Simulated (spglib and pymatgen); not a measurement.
```
KGaH4
1.0
    8.97474     0.00000     0.00000
    0.00000     5.50906     0.00000
    0.00000     0.00000     7.22928
K Ga H
4 4 16
Direct
  0.68237   0.25000   0.34181
  0.31763   0.75000   0.65819
  0.81763   0.75000   0.84181
  0.18237   0.25000   0.15819
  0.06195   0.25000   0.68969
  0.93805   0.75000   0.31031
  0.43805   0.75000   0.18969
  0.56195   0.25000   0.81031
  0.89934   0.25000   0.60693
  0.10066   0.75000   0.39307
  0.60066   0.75000   0.10693
  0.39934   0.25000   0.89307
  0.18906   0.25000   0.53784
  0.81094   0.75000   0.46216
  0.31094   0.75000   0.03784
  0.68906   0.25000   0.96216
  0.91687   0.98340   0.18234
  0.08313   0.01660   0.81766
  0.58313   0.01660   0.68234
  0.41687   0.98340   0.31766
  0.41687   0.51660   0.31766
  0.58313   0.48340   0.68234
  0.08313   0.48340   0.81766
  0.91687   0.51660   0.18234
```

**Question.** Compute the reciprocal basis b1, b2, b3 (a_i·b_j = 2π δ_ij).

**Answer.** rows in 1/Å:
```
0.7001  0.0000  0.0000
0.0000  1.1405  0.0000
0.0000  0.0000  0.8691
```

Zone volume 0.6940 Å⁻³.

**Question.** How many irreducible k-points remain of a Γ-centred 5×8×6 mesh, with time reversal?

**Answer.** 60 of 240.

Coordinates from mp-696983 of the Materials Project (computed, not measured). Analysis: spglib and pymatgen, 0.01 Å.
